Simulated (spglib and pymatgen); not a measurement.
**Nd(AgGe)₂: one structure**

Data:

```
CELL_PARAMETERS angstrom
     -2.14065     2.14065     5.53572
      2.14065    -2.14065     5.53572
      2.14065     2.14065    -5.53572
ATOMIC_POSITIONS crystal
  Nd 0.00000 0.00000 0.00000
  Ag 0.75000 0.25000 0.50000
  Ag 0.25000 0.75000 0.50000
  Ge 0.60958 0.60958 0.00000
  Ge 0.39042 0.39042 0.00000
```

Reduce this cell to its standard setting and name the space group.

Tetragonal, point group 4/mmm, Pearson symbol tI10; the primitive cell holds 5 atoms. Sites, in one of the equivalent choices of origin:

Space group I4/mmm (No. 139); a = b = 4.281 Å, c = 11.071 Å, α = β = γ = 90.00°

| atom | site | symmetry | x | y | z |
|---|---|---|---|---|---|
| Nd | 2a | 4/mmm | 0.0000 | 0.0000 | 0.0000 |
| Ag | 4d | -4m2 | 0.0000 | 0.5000 | 0.2500 |
| Ge | 4e | 4mm | 0.0000 | 0.0000 | 0.3904 |

Coordinates from mp-4229 of the Materials Project (computed, not measured). By spglib and pymatgen, symprec 0.01 Å.
